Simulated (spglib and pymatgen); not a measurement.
Space group Pnma (No. 62); a = 10.6825 Å, b = 7.1578 Å, c = 6.5226 Å, α = β = γ = 90.00°

| atom | site | symmetry | x | y | z |
|---|---|---|---|---|---|
| K | 8d | 1 | 0.3291 | 0.0032 | 0.0371 |
| Er | 4c | .m. | 0.0030 | 0.7500 | 0.0651 |
| F | 4c | .m. | 0.3324 | 0.2500 | 0.3731 |
| F | 4c | .m. | 0.1919 | 0.2500 | 0.8404 |
| F | 8d | 1 | 0.0744 | 0.0358 | 0.1488 |
| F | 4c | .m. | 0.0130 | 0.7500 | 0.3952 |

Q: Do the factor-group analysis of the Γ-point phonons.

A: Point group mmm, 32 atoms in the primitive cell, 96 modes. Γ = 14Ag + 10B1g + 14B2g + 10B3g + 10Au + 14B1u + 10B2u + 14B3u. Acoustic: B1u + B2u + B3u. IR active: 13B1u + 9B2u + 13B3u. Raman active: 14Ag + 10B1g + 14B2g + 10B3g. Silent: 10Au. (Labels as in phonopy's character tables, standard setting.)

Coordinates from mp-17371 of the Materials Project (computed, not measured). By spglib and pymatgen, symprec 0.01 Å.
